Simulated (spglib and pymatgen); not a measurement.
**CdTe: one structure**

CdTe: orthorhombic, a = 4.7211 Å, b = 8.0723 Å, c = 7.6369 Å, α = 90.00°, β = 90.00°, γ = 90.00°.

Q: Give the spacings of the planes (232) and (-1 1 0) and the angle between them.

A: d(232) = 1.609 Å, d(-1 1 0) = 4.075 Å, angle between normals 106.7°; both lie in the zone [-2 -2 5].

Q: Give the spacings of the planes (0 2 -1) and (210) and the angle between them.

A: d(0 2 -1) = 3.568 Å, d(210) = 2.266 Å, angle between normals 75.6°; both lie in the zone [1 -2 -4].

Q: Give the spacings of the planes (-2 2 1) and (-1 1 3) and the angle between them.

A: d(-2 2 1) = 1.969 Å, d(-1 1 3) = 2.159 Å, angle between normals 43.1°; both lie in the zone [110].

The structure is the DFT-relaxed one (GGA, GGA+U or r2SCAN) of Materials Project entry mp-685146. Worked out with spglib and pymatgen to 0.01 Å.
